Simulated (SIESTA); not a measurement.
SIESTA 5.4.2, DFT, PBE, numerical atomic orbitals DZP, PseudoDojo PBE standard norm-conserving (rewritten from UPF to PSML): HfO2, atoms displaced (from the phase in space group 61, mp-1858) (O16Hf8), 24 atoms. Basis and mesh were picked for this test and aren't claimed converged.

```
Item                                                   Result
----------------------------  -------------------------------
cell                          5.04, 9.97, 5.20 Å; 90, 90, 90°
distance to the nearest atom                   2.00 to 2.17 Å
task                                                      scf
k mesh                                                  4×2×4
PAO.BasisSize                                             DZP
PAO.EnergyShift                                       0.01 Ry
MeshCutoff                                             300 Ry
ElectronicTemperature                                   300 K
MaxSCFIterations                                          200
SCF.Mixer.Method                                        Pulay
SCF.DM.Tolerance                                       0.0001
Diag.ParallelOverK                                       true
SolutionMethod                               diagon (default)
Diag.Algorithm                   Divide-and-Conquer (default)
SCF.H.Tolerance                            0.001 eV (default)
k-points                                                   23
basis orbitals                                            360
electrons                                                 192
real-space mesh                                     54×108×60
```

Settings of this run: SCF.Mixer.Weight = 0.02, SCF.Mixer.History = 6, SCF.Mix.First = true, SCF.Mix = Hamiltonian, SCF.Mixer.Restart = 0, SCF.Mixer.Variant = stable; 2 ranks.

| iteration | FreeEng (eV) | dDmax | dHmax (eV) |
|---|---|---|---|
| 1 | -19471.272469 | 1.561725 | 9.899349 |
| 2 | -19475.693747 | 0.014492 | 9.342085 |
| 3 | -19515.524179 | 0.344185 | 1.630466 |
| 4 | -19515.596598 | 0.056766 | 2.350148 |
| 5 | -19514.182527 | 0.083154 | 2.490813 |
| 6 | -19515.650098 | 0.034274 | 1.492652 |
| 7 | -19516.331144 | 0.051326 | 0.307106 |
| 8 | -19516.346780 | 0.009312 | 0.164695 |
| 9 | -19516.351697 | 0.006490 | 0.074916 |
| 10 | -19516.353024 | 0.001682 | 0.019113 |
| 11 | -19516.353108 | 0.000967 | 0.033841 |
| 12 | -19516.353304 | 0.000541 | 0.008918 |
| 13 | -19516.353319 | 0.000131 | 0.006896 |
| 14 | -19516.353354 | 0.000482 | 0.003548 |
| 15 | -19516.353355 | 0.000019 | 0.003386 |
| 16 | -19516.353358 | 0.000205 | 0.002350 |
| 17 | -19516.353358 | 0.000032 | 0.001887 |
| 18 | -19516.353359 | 0.000029 | 0.001521 |
| 19 | -19516.353359 | 0.000060 | 0.001319 |
| 20 | -19516.353359 | 0.000004 | 0.001270 |
| 21 | -19516.353359 | 0.000053 | 0.000402 |

It converged after 21 SCF iterations.

**Question.** The cycle is slow. Which setting should be changed?

**Answer.** One answer among several that fit: SCF.Mixer.Weight = 0.35 (9 SCF iterations) or SCF.Mixer.Weight = 0.25 (11 SCF iterations) or SCF.Mixer.Weight = 0.5 (11 SCF iterations), all else kept. The other changes of this size gave: SCF.Mixer.Weight = 0.8 (12). The first change moves the result by: energy equal as printed, forces (largest component) 0.39 meV/Å, pressure 0.0012 GPa. Counts are of single runs.
